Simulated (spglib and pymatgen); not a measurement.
Data:

```
Nd(CrB3)2
1.0
   -1.55310     3.28343     4.17340
    1.55310    -3.28343     4.17340
    1.55310     3.28343    -4.17340
Nd Cr B
1 2 6
Direct
  0.50000   0.00000   0.50000
  0.84618   0.84618   0.00000
  0.15382   0.15382   0.00000
  0.13937   0.50000   0.63937
  0.86063   0.50000   0.36063
  0.43308   0.69753   0.73555
  0.56692   0.30247   0.26445
  0.96198   0.69753   0.26445
  0.03802   0.30247   0.73555
```

### Question
Reduce this cell to its standard setting and name the space group.

### Answer
Orthorhombic, point group mmm, Pearson symbol oI18; the primitive cell holds 9 atoms. Sites, in one of the equivalent choices of origin:

Space group Immm (No. 71); a = 3.106 Å, b = 6.567 Å, c = 8.347 Å, α = β = γ = 90.00°

```tsv
atom	site	symmetry	x	y	z
Nd	2d	mmm	0.0000	0.5000	0.0000
Cr	4i	mm2	0.0000	0.0000	0.1538
B	4h	m2m	0.5000	0.1394	0.0000
B	8l	m..	0.0000	0.2645	0.3025
```

The structure is the DFT-relaxed one (GGA, GGA+U or r2SCAN) of Materials Project entry mp-1078775. (spglib and pymatgen; tolerance 0.01 Å.)
